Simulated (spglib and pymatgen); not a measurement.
Total pair distribution g(r) of the ideal crystal, all pairs weighted alike, broadened by a Gaussian of σ = 0.08 Å:

```
r (Å) | g(r)
      2.2 |  0.00
      2.3 |  0.01
      2.4 | ## 0.20
      2.5 | ############## 1.53
      2.6 | ############################## 3.25
      2.7 | ################# 1.82
      2.8 | ####### 0.75
      2.9 | ######### 0.92
      3.0 | ### 0.34
      3.1 | # 0.05
      3.2 | ## 0.25
      3.3 | ##### 0.51
      3.4 | ###### 0.65
      3.5 | ################# 1.82
      3.6 | ##################### 2.29
      3.7 | ################# 1.86
      3.8 | ############## 1.50
      3.9 | ############### 1.61
      4.0 | ###################### 2.40
      4.1 | ################# 1.87
      4.2 | ########## 1.10
      4.3 | ###### 0.61
      4.4 | #### 0.45
      4.5 | ###### 0.69
      4.6 | ########### 1.24
      4.7 | ########### 1.20
      4.8 | ######### 0.93
      4.9 | ######## 0.83
      5.0 | ###### 0.63
      5.1 | ## 0.18
      5.2 | # 0.12
      5.3 | #### 0.45
      5.4 | ###### 0.63
      5.5 | ### 0.32
      5.6 | #### 0.41
      5.7 | ######## 0.84
      5.8 | ########## 1.08
      5.9 | ######### 0.94
      6.0 | ############### 1.62
```

To which candidate does the pair distribution belong?
A. Pb4SeS3, R-3m, hexagonal axes (No. 166), a = b = 4.2607 Å, c = 41.7501 Å, α = β = 90.00°, γ = 120.00°
B. Ge3PbSe4, Pm (No. 6), a = 4.5955 Å, b = 3.9962 Å, c = 11.4821 Å, α = γ = 90.00°, β = 90.05°
C. Co2(GeSe)3, R-3, hexagonal axes (No. 148), a = b = 11.7147 Å, c = 14.3735 Å, α = β = 90.00°, γ = 120.00°
D. Pb4Se3S, P4/mmm (No. 123), a = b = 4.3334 Å, c = 12.2856 Å, α = β = γ = 90.00°

B, Ge3PbSe4, Pm (No. 6), a = 4.5955 Å, b = 3.9962 Å, c = 11.4821 Å, α = γ = 90.00°, β = 90.05°

Other candidates: Co2(GeSe)3, DFT-relaxed, Materials Project mp-5094; Pb4SeS3, DFT-relaxed, Materials Project mp-1219960; Pb4Se3S, DFT-relaxed, Materials Project mp-1219970.

Structure: Materials Project mp-1224389, relaxed with DFT. By spglib and pymatgen, symprec 0.01 Å.
